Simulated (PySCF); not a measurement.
Gas-phase reaction: 3 CH4 + 3 C3H4 (propyne) → 4 C3H6 (propylene)

Energies from PySCF, thermal terms from the rigid-rotor harmonic-oscillator model, ideal gas at 1 bar. 'Table' is the NASA 1993 thermochemical table (part measured, part estimated). † marks an energy on the PBE0/def2-TZVP geometry and frequencies; other levels use their own. CCSD(T) freezes the core. 6-31G* has spherical d functions here. All species are closed-shell singlets. B3LYP is the form with VWN-RPA correlation. CCSD(T) isn't extrapolated to the basis-set limit.

B3LYP/6-31G* gives ΔH°(298 K) = -274.3 kJ.

Problem. What does CCSD(T)/def2-TZVPP† give, and where does the table lie?

Solution. CCSD(T)/def2-TZVPP†: -257.3 kJ. Table: -250.9 kJ.
